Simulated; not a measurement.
Time series of an NVE run of Li (bcc), cell Li54, started from the crystal, held near 2 GPa [in the run: it stayed crystalline; density 0.62 g/cm³, volume -13 % from the start crystal's]. These are PBE (plane waves, PAW) values and carry that method's errors. Free energies are counted from the first row's. On the run's last frame a denser k-mesh moved the forces by 0.016 eV/Å rms, the static pressure by -0.01 GPa and the free energy by -10 meV/atom, which is about how far such values are converged.

```
t (fs)  F − F0 (eV)  E_kin (eV)  P (GPa)
------  -----------  ----------  -------
0.0           0.000       2.255     2.03
67.5          0.274       1.981     2.05
135.0         0.054       2.202     2.05
202.5         0.069       2.187     2.08
270.0         0.244       2.012     2.08
337.5        -0.069       2.325     2.10
405.0         0.330       1.925     2.00
472.5        -0.074       2.329     2.00
540.0         0.089       2.166     2.05
607.5         0.044       2.212     2.03
675.0         0.141       2.115     2.04
742.5         0.195       2.060     2.06
810.0        -0.298       2.553     2.08
877.5        -0.087       2.342     2.06
945.0         0.068       2.187     2.07
1012.5       -0.184       2.439     2.08
1080.0        0.163       2.093     2.08
1147.5        0.123       2.133     2.11
1215.0       -0.299       2.553     2.00
1282.5        0.123       2.133     2.03
1350.0        0.319       1.937     2.07
1417.5       -0.168       2.423     2.04
1485.0       -0.125       2.380     2.08
1552.5        0.010       2.245     2.09
1620.0        0.111       2.144     2.08
1687.5        0.129       2.127     2.10
1755.0        0.093       2.162     2.07
1822.5       -0.063       2.318     2.13
1890.0       -0.072       2.326     2.11
1957.5        0.301       1.955     2.12
2025.0        0.234       2.021     2.14
2092.5       -0.152       2.407     2.04
2160.0        0.085       2.170     2.04
2227.5       -0.238       2.492     2.09
2295.0        0.242       2.014     2.07
2362.5       -0.243       2.498     2.08
2430.0        0.119       2.136     2.09
2497.5       -0.092       2.347     2.07
2565.0       -0.075       2.330     2.10
2632.5        0.279       1.976     2.13
2700.0        0.014       2.241     2.11
2767.5       -0.222       2.477     2.08
2835.0       -0.124       2.379     2.05
2902.5        0.061       2.194     2.04
2970.0        0.233       2.023     2.10
3037.5       -0.011       2.266     2.09
3105.0        0.061       2.194     2.09
3172.5       -0.022       2.277     2.10
3240.0       -0.141       2.396     2.04
3307.5        0.214       2.042     2.10
3375.0       -0.117       2.371     2.04
3442.5       -0.271       2.525     2.04
3510.0       -0.009       2.264     2.07
3577.5       -0.134       2.388     2.08
3645.0       -0.109       2.364     2.11
3712.5       -0.151       2.406     2.10
3780.0       -0.120       2.375     2.05
3847.5       -0.047       2.302     2.16
3915.0        0.038       2.217     2.05
3982.5       -0.042       2.297     2.12
4050.0        0.179       2.077     2.12
4117.5       -0.035       2.290     2.09
4185.0       -0.023       2.278     2.07
4252.5       -0.024       2.278     2.11
4320.0        0.064       2.190     2.10
4387.5       -0.224       2.478     2.08
4455.0       -0.193       2.447     2.10
```

### Question
Estimate the mean temperature and pressure of the run and judge its energy conservation.

### Answer
With 3N − 3 = 159 degrees of freedom, T = 2⟨E_kin⟩/((3N − 3)k_B) = 329 ± 1 K over all steps; mean pressure 2.08 ± 0.01 GPa; F + E_kin drifts by 0.00 meV/atom per ps, negligible against the kinetic energy of 42 meV/atom.
